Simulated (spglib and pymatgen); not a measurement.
Film: CeTe, Fm-3m (No. 225), a = b = c = 6.4262 Å, α = β = γ = 90.00°.

Substrate: CaF2, Fm-3m (No. 225), a = b = c = 5.5160 Å, α = β = γ = 90.00°; face (001).

How well do low-index faces of CeTe match CaF2 (001)? Give a small common cell within about 3 % in length and 1 % in angle.

Several could match; the one computed here: lattice matching after Zur and McGill, cells up to 250 Å², about 3 % in length and 1 % in angle, strain as put on the film; geometry alone, chemistry at the interface ignored.

| film face | film meshes | substrate meshes | area (Å²) | side 1 (Å) | side 2 (Å) | angle (°) | strain 1 (%) | strain 2 (%) |
|---|---|---|---|---|---|---|---|---|
| (001) | 10 | 13 | 197.8 | 14.06 | 14.06 | 90.0 | -2.1 | -2.1 |
| (110) | none | – | – | – | – | – | – | – |
| (111) | 5 | 6 | 91.3 | 7.80 | 12.33 | 71.6 | -0.9 | +2.6 |
| (211) | none | – | – | – | – | – | – | – |

CaF2: The structure is the DFT-relaxed one (GGA, GGA+U or r2SCAN) of Materials Project entry mp-2741.

Structure: Materials Project mp-1525, relaxed with DFT. (spglib and pymatgen; tolerance 0.01 Å.)
